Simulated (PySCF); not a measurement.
Gas-phase reaction: AlCl₂ → AlCl + Cl

Method: PySCF energies plus ideal-gas RRHO corrections (1 bar). 'Table' is the NASA 1993 thermochemical table (part measured, part estimated). After a fit of one offset per element over all species, the range-separated, M06-2X, PBE0/def2-QZVP and CCSD(T)/def2-TZVPP enthalpies, where run, lie to one side of the table for AlCl₂ (+44 kJ/mol), AlCl (-22 kJ/mol): a fault of the table's entry, another state or a shared error of the levels is possible; this was not checked at source. † marks an energy on the PBE0/def2-TZVP geometry and frequencies; other levels use their own. CCSD(T) freezes the core. 6-31G* has spherical d functions here. Open shells (unrestricted): AlCl₂ (multiplicity 2), Cl (multiplicity 2, electronic degeneracy 6); the rest are closed-shell singlets. Spin-orbit splitting is ignored; it lowers the true energy and changes the entropy of Cl. B3LYP is the form with VWN-RPA correlation. For this reaction the table lies outside the span of B3LYP, CCSD(T), M06-2X, MP2, PBE0, r2SCAN, ωB97M-V, ωB97X-V in their largest bases here; which side is off was not settled. CCSD(T) isn't extrapolated to the basis-set limit; its ΔH°(298 K) is 263.1 kJ in def2-SVP and 282.4 kJ in def2-TZVPP. The harmonic model lacks anharmonicity and excited electronic states, which grow with temperature; levels with a mode under 35 cm⁻¹ are left out. The table's entry may be an old estimate for AlCl₂, AlCl (not checked at source).

log10 K (1 bar standard state):

| T (K) | table | B3LYP/6-31G* | CCSD(T)/def2-TZVPP† | HF/6-31G* |
|---|---|---|---|---|
| 500 | -31.1 | -22.6 | -23.9 | -19.3 |
| 1000 | -12.8 | -8.5 | -9.1 | -6.8 |
| 1200 | -9.7 | -6.1 | -6.7 | -4.7 |
| 2000 | -3.5 | -1.4 | -1.7 | -0.5 |
| 2500 | -1.7 | 0.0 | -0.3 | 0.7 |
Ten kJ in ΔG° is worth 1.04 decades in K at 500 K and 0.21 at 2500 K.
